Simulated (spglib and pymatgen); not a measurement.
```cif
data_Al12F72Li36
_chemical_formula_sum 'Li36 Al12 F72'
_space_group_name_H-M_alt 'C2/c'
_space_group_IT_number 15
_space_group_name_Hall '-C 2yc'
_cell_length_a 14.01662
_cell_length_b 8.34123
_cell_length_c 9.73805
_cell_angle_alpha 90.000
_cell_angle_beta 95.046
_cell_angle_gamma 90.000
loop_
_atom_site_label
_atom_site_type_symbol
_atom_site_symmetry_multiplicity
_atom_site_Wyckoff_symbol
_atom_site_fract_x
_atom_site_fract_y
_atom_site_fract_z
_atom_site_occupancy
Li1 Li 4 e 0.00000 0.18670 0.25000 1
Li2 Li 8 f 0.20239 0.14093 0.43237 1
Li3 Li 8 f 0.16767 0.29152 0.05187 1
Li4 Li 8 f 0.02193 0.65130 0.03701 1
Li5 Li 8 f 0.35822 0.35160 0.23155 1
Al1 Al 4 a 0.00000 0.00000 0.00000 1
Al2 Al 8 f 0.16221 0.49726 0.29554 1
F1 F 8 f 0.09430 0.34302 0.20125 1
F2 F 8 f 0.07078 0.00379 0.16173 1
F3 F 8 f 0.23578 0.34887 0.39124 1
F4 F 8 f 0.07169 0.15979 0.43679 1
F5 F 8 f 0.26932 0.15608 0.11420 1
F6 F 8 f 0.39927 0.15282 0.30376 1
F7 F 8 f 0.24878 0.48038 0.16550 1
F8 F 8 f 0.42383 0.34373 0.06204 1
F9 F 8 f 0.41886 0.00756 0.06999 1
```

Q: List the strongest reflections for Cu Kα radiation (λ = 1.54184 Å).

A: Simulated powder pattern, Cu Kα, λ = 1.54184 Å (kinematic, ideal powder, no thermal factors, no anomalous dispersion; the 30 strongest lines at most, above 1 %, up to 2θ = 90°):

```json
[
 {"2θ (°)": "21.30", "I/Imax (%)": "34", "hkl": "(020)"},
 {"2θ (°)": "21.66", "I/Imax (%)": "61", "hkl": "(-1 1 2)"},
 {"2θ (°)": "21.87", "I/Imax (%)": "100", "hkl": "(310)"},
 {"2θ (°)": "22.60", "I/Imax (%)": "6.5", "hkl": "(112)"},
 {"2θ (°)": "23.23", "I/Imax (%)": "37", "hkl": "(202)"},
 {"2θ (°)": "30.20", "I/Imax (%)": "26", "hkl": "(-4 0 2)"},
 {"2θ (°)": "30.35", "I/Imax (%)": "9.1", "hkl": "(-2 2 2)"},
 {"2θ (°)": "31.73", "I/Imax (%)": "25", "hkl": "(222)"},
 {"2θ (°)": "38.14", "I/Imax (%)": "9.7", "hkl": "(132)"},
 {"2θ (°)": "38.69", "I/Imax (%)": "34", "hkl": "(600)"},
 {"2θ (°)": "40.43", "I/Imax (%)": "44", "hkl": "(204)"},
 {"2θ (°)": "41.40", "I/Imax (%)": "80", "hkl": "(-3 3 2)"},
 {"2θ (°)": "42.98", "I/Imax (%)": "92", "hkl": "(332)"},
 {"2θ (°)": "43.53", "I/Imax (%)": "48", "hkl": "(-4 0 4)"},
 {"2θ (°)": "47.50", "I/Imax (%)": "7.1", "hkl": "(404)"},
 {"2θ (°)": "48.76", "I/Imax (%)": "10", "hkl": "(-5 1 4)"},
 {"2θ (°)": "48.80", "I/Imax (%)": "16", "hkl": "(-5 3 2)"},
 {"2θ (°)": "51.11", "I/Imax (%)": "32", "hkl": "(532)"},
 {"2θ (°)": "57.23", "I/Imax (%)": "8.3", "hkl": "(604)"},
 {"2θ (°)": "58.31", "I/Imax (%)": "6.5", "hkl": "(-7 1 4)"},
 {"2θ (°)": "58.76", "I/Imax (%)": "26", "hkl": "(-7 3 2)"},
 {"2θ (°)": "60.80", "I/Imax (%)": "6.3", "hkl": "(244)"},
 {"2θ (°)": "62.80", "I/Imax (%)": "9.7", "hkl": "(-8 0 4)"},
 {"2θ (°)": "63.97", "I/Imax (%)": "6.9", "hkl": "(714)"},
 {"2θ (°)": "66.76", "I/Imax (%)": "32", "hkl": "(-1 3 6)"},
 {"2θ (°)": "67.36", "I/Imax (%)": "21", "hkl": "(060)"},
 {"2θ (°)": "69.01", "I/Imax (%)": "6.6", "hkl": "(804)"},
 {"2θ (°)": "69.37", "I/Imax (%)": "8.4", "hkl": "(930)"},
 {"2θ (°)": "70.75", "I/Imax (%)": "7.6", "hkl": "(-9 3 2)"},
 {"2θ (°)": "83.68", "I/Imax (%)": "6.7", "hkl": "(-4 6 4)"}
]
```

Coordinates from mp-15254 of the Materials Project (computed, not measured). Analysis: spglib and pymatgen, 0.01 Å.
